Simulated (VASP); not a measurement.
# NaNiO2: cell size against the level of theory, part 2 of 7

Wanted: equilibrium cells of NaNiO2 at many levels, with their cost. The start is a computed cell from the Materials Project.

VASP 6.6.1, plane waves and PAW; the level of theory is named at each step.

So far. Step 2 (Magnetic order: ferromagnetic): The run ends ferromagnetic with a largest moment of 1.01 μB, and the mesh shows no gap.

**3. Magnetic order: antiferromagnetic, q = (0, 0, 1/2)**

This step: LDA, DFT+U (Ni d 4 eV), spin-polarised from an antiferromagnetic start; plane waves and PAW (Na_pv, Ni, O) (VASP 6.6.1).

System of this step: NaNiO2. Symmetry: R-3m, No. 166, trigonal system. The conventional cell has a = 2.945 Å, b = 2.945 Å, c = 15.519 Å, α = 90.00°, β = 90.00°, γ = 120.00°. Nearest to Na lie 6 O at 2.33 Å. Nearest to Ni lie 6 O at 1.97 Å. Nearest to O lie 3 Ni at 1.97 Å and 3 Na at 2.33 Å. Farther neighbours and most contacts between anions are not listed.

Next, a pattern with opposite moments, which needs a doubled cell; q is given in the reciprocal vectors of the primitive cell.

INCAR reads:

```
SYSTEM = NaNiO2
PREC = Accurate
ENCUT = 520
EDIFF = 1E-06
NELM = 100
ISMEAR = -1
SIGMA = 0.05
LREAL = .FALSE.
ALGO = Normal
GGA = CA
NBANDS = 41
ISPIN = 2
MAGMOM = 0 0 1 -1 0 0 0 0
LDAU = .TRUE.
LDAUTYPE = 2
LDAUL = -1 2 -1
LDAUU = 0 4 0
LDAUJ = 0 0 0
LDAUPRINT = 1
LASPH = .TRUE.
LMAXMIX = 4
LORBIT = 11
LWAVE = .FALSE.
LCHARG = .FALSE.
KPAR = 8
ISIF = 2
```

POSCAR reads:

```
NaNiO2
1.0
    1.4725919176      0.8502013400      5.1728483878
   -1.4725919176      0.8502013400      5.1728483878
    0.0000000000     -3.4008053600     10.3456967756
Na Ni O
2 2 4
Direct
    0.5000000000      0.5000000000      0.2500000000
    0.5000000000      0.5000000000      0.7500000000
    0.0000000000      0.0000000000      0.0000000000
    0.0000000000      0.0000000000      0.5000000000
    0.2689656700      0.2689656700      0.1344828350
    0.2689656700      0.2689656700      0.6344828350
    0.7310343300      0.7310343300      0.3655171650
    0.7310343300      0.7310343300      0.8655171650
```

KPOINTS reads:

```
Automatic mesh
0
Gamma
9 9 5
0 0 0
```

PAW data sets: Na_pv, Ni and O (PBE family, release 64).

Launch:

```
$ mpirun -np 8 vasp_std
```

Log:

```text
[banner, memory and clock lines left out]
running    8 mpi-ranks, on    1 nodes
 distrk:  each k-point on    1 cores,    8 groups
 distr:  one band on    1 cores,    1 groups

 POSCAR found type information on POSCAR NaNiO
 POSCAR found :  3 types and       8 ions
 [... a notice as in an earlier step ...]

 [... a notice as in an earlier step ...]

 LDA part: xc-table for (Slater(with rela. corr.)+CA(PZ))
 , standard interpolation
 POSCAR, INCAR and KPOINTS ok, starting setup
 FFT: planning ... GRIDC
 FFT: planning ... GRID_SOFT
 FFT: planning ... GRID
 WAVECAR not read
 entering main loop
       N       E                     dE             d eps       ncg     rms          rms(c)
DAV:   1     0.681196175932E+03    0.68120E+03   -0.27708E+04 19116   0.189E+03
DAV:   2     0.498926703332E+02   -0.63130E+03   -0.58699E+03 19444   0.498E+02
DAV:   3    -0.493591060689E+02   -0.99252E+02   -0.95961E+02 21545   0.197E+02
DAV:   4    -0.538703932833E+02   -0.45113E+01   -0.44736E+01 22027   0.438E+01
DAV:   5    -0.539605472604E+02   -0.90154E-01   -0.90096E-01 22467   0.618E+00    0.331E+01
DAV:   6    -0.543687828691E+02   -0.40824E+00   -0.72023E+01 26635   0.127E+02    0.452E+01
DAV:   7    -0.440617625386E+02    0.10307E+02   -0.28277E+01 24619   0.904E+01    0.987E+00
DAV:   8    -0.445624307200E+02   -0.50067E+00   -0.42331E+00 21014   0.123E+01    0.689E+00
DAV:   9    -0.445956839615E+02   -0.33253E-01   -0.16791E-01 30436   0.641E+00    0.233E+00
DAV:  10    -0.446144632640E+02   -0.18779E-01   -0.11531E-01 26255   0.256E+00    0.123E+00
DAV:  11    -0.446194399705E+02   -0.49767E-02   -0.23771E-02 21903   0.143E+00    0.746E-01
DAV:  12    -0.446205853944E+02   -0.11454E-02   -0.12148E-02 23303   0.114E+00    0.418E-01
DAV:  13    -0.446210033137E+02   -0.41792E-03   -0.33134E-03 25912   0.430E-01    0.187E-01
DAV:  14    -0.446211238995E+02   -0.12059E-03   -0.12446E-03 24874   0.315E-01    0.937E-02
DAV:  15    -0.446211500691E+02   -0.26170E-04   -0.29663E-04 24821   0.185E-01    0.474E-02
DAV:  16    -0.446211628874E+02   -0.12818E-04   -0.91999E-05 24102   0.133E-01    0.153E-02
DAV:  17    -0.446211636202E+02   -0.73285E-06   -0.10852E-05 23522   0.360E-02    0.932E-03
DAV:  18    -0.446211647873E+02   -0.11671E-05   -0.69923E-06 15599   0.260E-02    0.734E-03
DAV:  19    -0.446211652229E+02   -0.43560E-06   -0.38530E-06 11934   0.164E-02
   1 F= -.44621165E+02 E0= -.44603897E+02  d E =-.345358E-01  mag=     0.0000
```

Wall time 4.2 min (8 MPI ranks of Intel Xeon 6975P-C (Granite Rapids), shared host); peak memory 5.3 GiB; 27 min of CPU time.

From OUTCAR (step 3):

```text
  LATTYP: Found a base centered monoclinic cell.
 ALAT       =    10.4845033763
 B/A-ratio  =     0.2809082824
 C/A-ratio  =     0.4865474174
 COS(beta)  =    -0.1621824725

 Subroutine GETGRP returns: Found  4 space group operations
 (whereof  4 operations were pure point group operations)

The static configuration has the point symmetry C_2h.

 Found    115 irreducible k-points:

   k-points           NKPTS =    115   k-points in BZ     NKDIM =    115   number of bands    NBANDS=     41

   dimension x,y,z NGX =    40 NGY =   40 NGZ =   84
   dimension x,y,z NGXF=    80 NGYF=   80 NGZF=  168

   ENCUT  =  520.0 eV  38.22 Ry    6.18 a.u.  10.12 10.12 20.25*2*pi/ulx,y,z

   NELECT =      58.0000    total number of electrons

atom =   3  type =  2  l = 2

 onsite density matrix

spin component  1

  0.9759  0.0000  0.0000 -0.0113 -0.0000
  0.0000  0.8323 -0.0124  0.0000 -0.1013
  0.0000 -0.0124  0.9756  0.0000 -0.0059
 -0.0113  0.0000  0.0000  0.9601 -0.0000
 -0.0000 -0.1013 -0.0059 -0.0000  0.9071

spin component  2

  0.7360 -0.0000  0.0000 -0.2991  0.0000
 -0.0000  0.6191  0.0153 -0.0000 -0.2834
  0.0000  0.0153  0.9737 -0.0000  0.0138
 -0.2991 -0.0000 -0.0000  0.5905  0.0000
  0.0000 -0.2834  0.0138  0.0000  0.7541

 occupancies and eigenvectors

  o =  0.3554  v =  0.0000  0.0000  0.0000  0.0000  0.0000 -0.6179 -0.0000  0.0000 -0.7862 -0.0000      0.0000  0.0000  0.0000  0.0000  0.0000  0.0000  0.0000  0.0000  0.0000  0.0000
  o =  0.3946  v =  0.0000  0.0000  0.0000  0.0000  0.0000 -0.0000  0.7842 -0.0355 -0.0000  0.6195      0.0000  0.0000  0.0000  0.0000  0.0000  0.0000  0.0000  0.0000  0.0000  0.0000
  o =  0.7608  v =  0.0000 -0.8192 -0.0630  0.0000 -0.5700  0.0000  0.0000  0.0000  0.0000  0.0000      0.0000  0.0000  0.0000  0.0000  0.0000  0.0000  0.0000  0.0000  0.0000  0.0000
  o =  0.9542  v =  0.4626 -0.0000 -0.0000  0.8866  0.0000  0.0000  0.0000  0.0000  0.0000  0.0000      0.0000  0.0000  0.0000  0.0000  0.0000  0.0000  0.0000  0.0000  0.0000  0.0000
  o =  0.9711  v =  0.0000  0.0000  0.0000  0.0000  0.0000  0.7862 -0.0000 -0.0000 -0.6179  0.0000      0.0000  0.0000  0.0000  0.0000  0.0000  0.0000  0.0000  0.0000  0.0000  0.0000
  o =  0.9740  v =  0.0000  0.0000  0.0000  0.0000  0.0000  0.0000  0.2344  0.9413 -0.0000 -0.2428      0.0000  0.0000  0.0000  0.0000  0.0000  0.0000  0.0000  0.0000  0.0000  0.0000
  o =  0.9747  v =  0.0000  0.3026  0.7969  0.0000 -0.5229  0.0000  0.0000  0.0000  0.0000  0.0000      0.0000  0.0000  0.0000  0.0000  0.0000  0.0000  0.0000  0.0000  0.0000  0.0000
  o =  0.9784  v =  0.0000  0.0000  0.0000  0.0000  0.0000 -0.0000 -0.5745  0.3356  0.0000  0.7465      0.0000  0.0000  0.0000  0.0000  0.0000  0.0000  0.0000  0.0000  0.0000  0.0000
  o =  0.9794  v =  0.0000  0.4871 -0.6008 -0.0000 -0.6338  0.0000  0.0000  0.0000  0.0000  0.0000      0.0000  0.0000  0.0000  0.0000  0.0000  0.0000  0.0000  0.0000  0.0000  0.0000
  o =  0.9818  v =  0.8866 -0.0000  0.0000 -0.4626  0.0000  0.0000  0.0000  0.0000  0.0000  0.0000      0.0000  0.0000  0.0000  0.0000  0.0000  0.0000  0.0000  0.0000  0.0000  0.0000

atom =   4  type =  2  l = 2

 onsite density matrix

spin component  1

  0.7360  0.0000  0.0000 -0.2991  0.0000
  0.0000  0.6191  0.0153 -0.0000 -0.2834
  0.0000  0.0153  0.9737 -0.0000  0.0138
 -0.2991 -0.0000 -0.0000  0.5905 -0.0000
  0.0000 -0.2834  0.0138 -0.0000  0.7541

spin component  2

  0.9759 -0.0000  0.0000 -0.0113 -0.0000
 -0.0000  0.8323 -0.0124  0.0000 -0.1013
  0.0000 -0.0124  0.9756  0.0000 -0.0059
 -0.0113  0.0000  0.0000  0.9601  0.0000
 -0.0000 -0.1013 -0.0059  0.0000  0.9071

 occupancies and eigenvectors

  o =  0.3554  v =  0.6179 -0.0000  0.0000  0.7862 -0.0000  0.0000  0.0000  0.0000  0.0000  0.0000      0.0000  0.0000  0.0000  0.0000  0.0000  0.0000  0.0000  0.0000  0.0000  0.0000
  o =  0.3946  v =  0.0000  0.7842 -0.0355  0.0000  0.6195  0.0000  0.0000  0.0000  0.0000  0.0000      0.0000  0.0000  0.0000  0.0000  0.0000  0.0000  0.0000  0.0000  0.0000  0.0000
  o =  0.7608  v =  0.0000  0.0000  0.0000  0.0000  0.0000  0.0000 -0.8192 -0.0630  0.0000 -0.5700      0.0000  0.0000  0.0000  0.0000  0.0000  0.0000  0.0000  0.0000  0.0000  0.0000
  o =  0.9542  v =  0.0000  0.0000  0.0000  0.0000  0.0000  0.4626 -0.0000  0.0000  0.8866  0.0000      0.0000  0.0000  0.0000  0.0000  0.0000  0.0000  0.0000  0.0000  0.0000  0.0000
  o =  0.9711  v =  0.7862  0.0000  0.0000 -0.6179 -0.0000  0.0000  0.0000  0.0000  0.0000  0.0000      0.0000  0.0000  0.0000  0.0000  0.0000  0.0000  0.0000  0.0000  0.0000  0.0000
  o =  0.9740  v = -0.0000  0.2344  0.9413  0.0000 -0.2428  0.0000  0.0000  0.0000  0.0000  0.0000      0.0000  0.0000  0.0000  0.0000  0.0000  0.0000  0.0000  0.0000  0.0000  0.0000
  o =  0.9747  v =  0.0000  0.0000  0.0000  0.0000  0.0000 -0.0000 -0.3026 -0.7969 -0.0000  0.5229      0.0000  0.0000  0.0000  0.0000  0.0000  0.0000  0.0000  0.0000  0.0000  0.0000
  o =  0.9784  v =  0.0000 -0.5745  0.3356 -0.0000  0.7465  0.0000  0.0000  0.0000  0.0000  0.0000      0.0000  0.0000  0.0000  0.0000  0.0000  0.0000  0.0000  0.0000  0.0000  0.0000
  o =  0.9794  v =  0.0000  0.0000  0.0000  0.0000  0.0000  0.0000  0.4871 -0.6008 -0.0000 -0.6338      0.0000  0.0000  0.0000  0.0000  0.0000  0.0000  0.0000  0.0000  0.0000  0.0000
  o =  0.9818  v =  0.0000  0.0000  0.0000  0.0000  0.0000 -0.8866  0.0000 -0.0000  0.4626 -0.0000      0.0000  0.0000  0.0000  0.0000  0.0000  0.0000  0.0000  0.0000  0.0000  0.0000

 E-fermi :   4.3003

 spin component 1
 k-point     1 :       0.0000    0.0000    0.0000
  band No.  band energies     occupation
    ...
     24       2.2433      1.00000
     25       2.3996      1.00000
     26       2.6250      1.00000
     27       2.7443      1.00000
     28       2.7642      1.00000
     29       4.5013      0.01763
     30       4.6658      0.00067
     31       6.1032      0.00000
     32       6.6355      0.00000
     33       8.3186      0.00000
    ...

 k-point     2 :       0.1111    0.0000    0.0000
  band No.  band energies     occupation
    ...
     24       2.0857      1.00000
     25       2.4510      1.00000
     26       2.6776      1.00000
     27       2.7549      1.00000
     28       2.8447      1.00000
     29       4.3334      0.34005
     30       4.4968      0.01925
     31       6.0052      0.00000
     32       6.4630      0.00000
     33       8.8874      0.00000
    ...

 k-point     3 :       0.2222    0.0000   -0.0000
  band No.  band energies     occupation
    ...
     25       2.5404      1.00000
     26       2.5932      1.00000
     27       2.8017      1.00000
     28       2.8712      1.00000
     29       3.8572      0.99986
     30       4.4609      0.03868
     31       5.8293      0.00000
     32       6.2974      0.00000
     33      10.1452      0.00000
     34      12.5282      0.00000
    ...

 k-point     4 :       0.3333   -0.0000    0.0000
  band No.  band energies     occupation
    ...
     25       2.0479      1.00000
     26       2.2695      1.00000
     27       2.5895      1.00000
     28       2.6413      1.00000
     29       3.9544      0.99901
     30       4.5567      0.00589
     31       5.9111      0.00000
     32       6.3116      0.00000
     33      11.5405      0.00000
     34      12.1850      0.00000
    ...

  Total       -3.2317162     -6.7458209     -3.3902568      0.0000000      1.7180351      0.0000000
  in kB      -66.6236781   -139.0689556    -69.8920825      0.0000000     35.4182769      0.0000000
  external PRESSURE =     -91.8615720 kB  Pullay stress =       0.0000000 kB

  energy-cutoff  :      520.00
  volume of cell :       77.72
      direct lattice vectors                 reciprocal lattice vectors
     1.472591918  0.850201340  5.172848388     0.339537379  0.196031997  0.064439030
    -1.472591918  0.850201340  5.172848388    -0.339537379  0.196031997  0.064439030
     0.000000000 -3.400805360 10.345696776     0.000000000 -0.196031997  0.032219515

 POSITION                                       TOTAL-FORCE (eV/Angst)
 -----------------------------------------------------------------------------------
      0.00000      0.00000      7.75927        -0.000000      0.000000      0.000000
      0.00000     -1.70040     12.93212        -0.000000      0.000000      0.000000
      0.00000      0.00000      0.00000         0.000000      0.000000      0.000000
      0.00000     -1.70040      5.17285         0.000000     -0.000000      0.000000
      0.00000      0.00000      4.17396         0.000000     -0.405279      0.412492
      0.00000     -1.70040      9.34680         0.000000     -0.405279      0.412492
      0.00000      0.00000     11.34459         0.000000      0.405279     -0.412492
      0.00000     -1.70040     16.51744         0.000000      0.405279     -0.412492
 -----------------------------------------------------------------------------------
    total drift:                                0.000000     -0.000000      0.000000

  FREE ENERGIE OF THE ION-ELECTRON SYSTEM (eV)
  ---------------------------------------------------
  free  energy   TOTEN  =       -44.6211652229 eV

  energy  without entropy=      -44.5866294017  energy(sigma->0) =      -44.60389731

 total charge
# of ion       s       p       d       tot
------------------------------------------
    1        0.075   6.014   0.000   6.089
    2        0.075   6.014   0.000   6.089
    3        0.424   0.604   8.292   9.320
    4        0.424   0.604   8.292   9.320
    5        1.552   3.380   0.000   4.932
    6        1.552   3.380   0.000   4.932
    7        1.552   3.380   0.000   4.932
    8        1.552   3.380   0.000   4.932
--------------------------------------------------
tot          7.206  26.757  16.584  50.547

 magnetization (x)
# of ion       s       p       d       tot
------------------------------------------
    1        0.000   0.000   0.000   0.000
    2        0.000   0.000   0.000   0.000
    3        0.002   0.001   0.977   0.981
    4       -0.002  -0.001  -0.977  -0.981
    5        0.006   0.056   0.000   0.062
    6       -0.006  -0.056   0.000  -0.062
    7       -0.006  -0.056   0.000  -0.062
    8        0.006   0.056   0.000   0.062
--------------------------------------------------
tot          0.000   0.000   0.000   0.000

[... 6 further parts left out ...]
```

At this level the cell is under a tension of 9.2 GPa, so at these settings it is away from equilibrium.

Numbers from this step:

```
SCF cycles              : 19
electrons               : 58
bands                   : 41
irreducible k-points    : 115
symmetry operations     : 4
free energy (TOTEN)     : -44.62 eV
energy at zero smearing : -44.60 eV
Fermi energy            : 4.300 eV
pressure                : -9.186 GPa
```

Spin moment in the PAW sphere by atom:

```
atom  spin moment in the PAW sphere (μB)
 Na1                               0.000
 Na2                               0.000
 Ni3                               0.981
 Ni4                              -0.981
  O5                               0.062
  O6                              -0.062
  O7                              -0.062
  O8                               0.062
```

Force by atom:

```
atom  x (eV/Å)  y (eV/Å)  z (eV/Å)   size
 Na1     0.000     0.000     0.000  0.000
 Na2     0.000     0.000     0.000  0.000
 Ni3     0.000     0.000     0.000  0.000
 Ni4     0.000     0.000     0.000  0.000
  O5     0.000    -0.405     0.412  0.578
  O6     0.000    -0.405     0.412  0.578
  O7     0.000     0.405    -0.412  0.578
  O8     0.000     0.405    -0.412  0.578
```

The energy lies +7.8 meV an atom from the first pattern. The run ends antiferromagnetic with a largest moment of 0.98 μB, and the mesh shows no gap.

[end of part 2 of 7]

[Lines on the potential files, build, host, timing and source positions are cut from VASP's logs without a mark.]

[Logs are printed without paths, hosts, clocks, repeated set-up lines and the standing remarks that a program may print on its own settings, such as how far it seeks lower states.]

[Hosts, paths, dates, database ids (printed as entryN), source tags and the programs' standing remarks are cut or masked in the printed files.]

[A measured line is paired with the nearest computed mode of its activity, which favours agreement.]

[In band tables of VASP the shares of atoms and orbitals are scaled to a sum of 1 inside the atoms' spheres.]
